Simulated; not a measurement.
C$_{2}$H$_{6}$ClF$_{2}$GeN (SMILES C[N](C)[Ge]([F])([F])[Cl]), singlet, at a GFN2-xTB geometry; SC-NEVPT2/STO-3G, CASSCF(6,6).

Input for the program:
Input for the program:
```yaml
crystal:
  periodic: [false, false, false]
  atoms:
    - {symbol: C, position_ang: [-2.09654935, 1.23473501, 0.63625584]}
    - {symbol: N, position_ang: [-1.50154404, 0.19403667, -0.18459844]}
    - {symbol: C, position_ang: [-2.29370150, -1.02381396, -0.19700409]}
    - {symbol: Ge, position_ang: [0.32608687, 0.04039788, -0.19434057]}
    - {symbol: F, position_ang: [0.89330017, 1.61053941, -0.68229554]}
    - {symbol: F, position_ang: [0.67701985, -0.94632079, -1.58310490]}
    - {symbol: Cl, position_ang: [1.56300166, -0.61333174, 1.37701366]}
    - {symbol: H, position_ang: [-2.23732045, 0.92209629, 1.67722479]}
    - {symbol: H, position_ang: [-3.06991373, 1.48969752, 0.21363877]}
    - {symbol: H, position_ang: [-1.46342585, 2.12057576, 0.61079681]}
    - {symbol: H, position_ang: [-3.26848885, -0.79359194, -0.63045624]}
    - {symbol: H, position_ang: [-2.44520458, -1.43884394, 0.80594149]}
    - {symbol: H, position_ang: [-1.80202121, -1.76777647, -0.82219706]}
basis:
  gaussian:
    orbitals: STO-3G
magnetization: {spin_polarized: false}
correlation: {method: sc_nevpt2, electrons: all, active_space: {window: {electrons: 6, orbitals: 6}}}
```

What the program printed (banner, timings and long lists left out):

```
Functional definition: HF
727 factors; integrals over basis functions are off by at most 3.4e-5 eV
mean field evaluation 1: about -77128.2428 eV, gradient 2.8e1 eV
mean field evaluation 2: about -77128.4822 eV, gradient 2.8e1 eV
mean field evaluation 4: about -77132.3667 eV, gradient 1.9e0 eV
mean field evaluation 8: about -77132.3912 eV, gradient 3.8e-2 eV
mean field -77132.39122100 eV, -2834.5630951590 hartree, gradient 1.4e-6 eV, S^2 0.000000; 0 other end points of the search recorded, 0 dependent functions left out
reference -77132.39122100 eV, -2834.5630951590 hartree; 46, 46 occupied and 12, 12 virtual orbitals, 727 factors
state -77133.82965782 eV, -2834.6159567372 hartree
state -77133.82965782 eV, -2834.6159567372 hartree; corrected -77138.76205530 eV, -2834.7972190014 hartree
Total energy: -77138.76205530 eV, -2834.7972190014 hartree
```
